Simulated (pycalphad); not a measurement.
Computed with pycalphad from the COST 507 light-alloy database (1999), at 1 atm. The data set is of 1999 and partly superseded. Phase fractions are per mole of atoms.

**Question.** Give the equilibrium state of Ti-25.1Fe (at.%) at 1037 °C.

**Answer.** 
```
T = 1310.00 K, P = 101325 Pa, N = 1 mol of atoms
G = -79270 J/mol, H = 25653 J/mol, S = 80.09 J/(mol K)  (SER reference)
chemical potentials (J/mol): Ti -70873, Fe -104326
phase             fraction      x(Ti)      x(Fe)
BCC_A2              0.8850     0.7813     0.2187
FETI                0.1150     0.5000     0.5000
```

**Question.** Give the equilibrium state of Ti-25.1Fe (at.%) at 557 °C.

**Answer.** FETI, fraction 0.501, with 50.0 Fe at.%; hcp, fraction 0.499, with 0.05 Fe at.%.

Database names, with the compositions (at.%) that they take in these runs: FETI: Ti 50 Fe 50. BCC_A2 is bcc.
